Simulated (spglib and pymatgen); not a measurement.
LaCoSi in P4/nmm

Space group P4/nmm, origin choice 1 (No. 129); a = b = 4.061 Å, c = 7.304 Å, α = β = γ = 90.00°

```
atom  site  symmetry       x       y       z
----  ----  --------  ------  ------  ------
La      2c       4mm  0.0000  0.5000  0.3048
Co      2a      -4m2  0.0000  0.0000  0.0000
Si      2c       4mm  0.5000  0.0000  0.1540
```

**Question.** Generate every atomic position in the conventional cell.

**Answer.** 6 atoms, in fractional coordinates:

| atom | x | y | z |
|---|---|---|---|
| La | 0.0000 | 0.5000 | 0.3048 |
| La | 0.5000 | 0.0000 | 0.6952 |
| Co | 0.0000 | 0.0000 | 0.0000 |
| Co | 0.5000 | 0.5000 | 0.0000 |
| Si | 0.0000 | 0.5000 | 0.8460 |
| Si | 0.5000 | 0.0000 | 0.1540 |

Structure: Materials Project mp-1018740, relaxed with DFT. (spglib and pymatgen; tolerance 0.01 Å.)
